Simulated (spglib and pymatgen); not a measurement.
A powder of Nb$_{2}$B$_{2}$Os is tetragonal.

Simulated powder pattern, Cu Kα, λ = 1.54184 Å (kinematic, ideal powder, no thermal factors, no anomalous dispersion; the 18 strongest lines at most, above 1 %, up to 2θ = 90°):

```csv
2θ (°),I/Imax (%)
21.19,57
33.65,81
33.80,30
40.11,100
42.15,13
43.03,41
43.15,31
48.55,53
53.11,16
55.81,9.7
68.95,12
70.74,9.5
71.01,9.7
71.10,12
73.05,25
74.80,20
78.09,9.8
88.79,16
```

Task: Index the lines and give the lattice centring and cell parameters.

Result: Centring P, a = 5.929 Å, b = 5.929 Å, c = 6.898 Å, α = 90.00°, β = 90.00°, γ = 90.00°. Lines: 21.19° (110), 33.65° (112), 33.80° (210), 40.11° (202), 42.15° (103), 43.03° (212), 43.15° (220), 48.55° (310), 53.11° (004), 55.81° (312), 68.95° (402), 70.74° (224), 71.01° (412), 71.10° (420), 73.05° (332), 74.80° (314), 78.09° (215), 88.79° (512). The structure behind the pattern has space group P4/mnc (No. 128); the lines alone need not fix it.

Coordinates from mp-1106338 of the Materials Project (computed, not measured). Worked out with spglib and pymatgen to 0.01 Å.
